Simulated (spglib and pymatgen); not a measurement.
**Ti3ZnN in Cmcm**

Space group Cmcm (No. 63); a = 3.068 Å, b = 10.643 Å, c = 8.300 Å, α = 90.00°, β = 90.00°, γ = 90.00°

```csv
atom,site,symmetry,x,y,z
Ti,8f,m..,0.0000,0.6256,0.0423
Ti,4c,m2m,0.0000,0.0391,0.7500
Zn,4c,m2m,0.0000,0.2544,0.2500
N,4a,2/m..,0.0000,0.0000,0.0000
```

In the conventional cell, repeated periodically, the Ti atom at (0.0000, 0.0391, 0.7500) of the first cell is replaced by Sc; no atom relaxes.

Question: Give the symmetry of the changed crystal and its independent sites.

Answer: Orthorhombic, point group mm2 (order 4, from 8), Pearson symbol oP20. Sites in one of the equivalent settings:

Space group Pmm2 (No. 25); a = 3.0680 Å, b = 8.2998 Å, c = 10.6431 Å, α = β = γ = 90.00°

```tsv
atom	site	symmetry	x	y	z
Ti	2g	m..	0.0000	0.2077	0.6256
Ti	2h	m..	0.5000	0.2923	0.8744
Sc	1a	mm2	0.0000	0.0000	0.9609
Ti	1d	mm2	0.5000	0.5000	0.5391
Zn	1c	mm2	0.5000	0.0000	0.7544
Zn	1b	mm2	0.0000	0.5000	0.7456
N	2g	m..	0.0000	0.2500	0.0000
Ti	2h	m..	0.5000	0.2077	0.1256
Ti	2g	m..	0.0000	0.2923	0.3744
Ti	1c	mm2	0.5000	0.0000	0.4609
Ti	1b	mm2	0.0000	0.5000	0.0391
Zn	1a	mm2	0.0000	0.0000	0.2544
Zn	1d	mm2	0.5000	0.5000	0.2457
N	2h	m..	0.5000	0.2500	0.5000
```

Structure: Materials Project mp-1014257, relaxed with DFT. Worked out with spglib and pymatgen to 0.01 Å.
